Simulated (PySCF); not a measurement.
Gas-phase reaction: 5 C2H3Cl → 2 Cl2 + 3 C3H4 (allene) + CH3Cl

Computed with PySCF and rigid-rotor harmonic-oscillator thermochemistry at 1 bar. † marks an energy on the PBE0/def2-TZVP geometry and frequencies; other levels use their own. MP2 freezes the core. 6-31G* has spherical d functions here. All species are closed-shell singlets. B3LYP is the form with VWN-RPA correlation. MP2 isn't extrapolated to the basis-set limit; its ΔH°(298 K) is 445.8 kJ in def2-SVP and 417.7 kJ in def2-TZVPP. The harmonic model lacks anharmonicity and excited electronic states, which grow with temperature; levels with a mode under 35 cm⁻¹ are left out.

ΔH° and ΔS° at 298 K: B3LYP/6-31G* 372 kJ, 89 J/K; BLYP/def2-TZVP† 301 kJ, 90 J/K; M06-2X/def2-TZVP† 362 kJ, 90 J/K; MP2/def2-TZVPP† 418 kJ, 90 J/K.

Problem. With the heat capacities included, give log10 K (1 bar) at 600, 800, 1000, 1200, 1800 K from B3LYP/6-31G*, BLYP/def2-TZVP†, M06-2X/def2-TZVP†, MP2/def2-TZVPP†.

Solution. 
| T (K) | B3LYP/6-31G* | BLYP/def2-TZVP† | M06-2X/def2-TZVP† | MP2/def2-TZVPP† |
|---|---|---|---|---|
| 600 | -27.6 | -21.4 | -26.7 | -31.5 |
| 800 | -19.5 | -14.8 | -18.8 | -22.4 |
| 1000 | -14.6 | -10.8 | -14.0 | -16.9 |
| 1200 | -11.4 | -8.2 | -10.9 | -13.3 |
| 1800 | -6.1 | -3.9 | -5.6 | -7.3 |
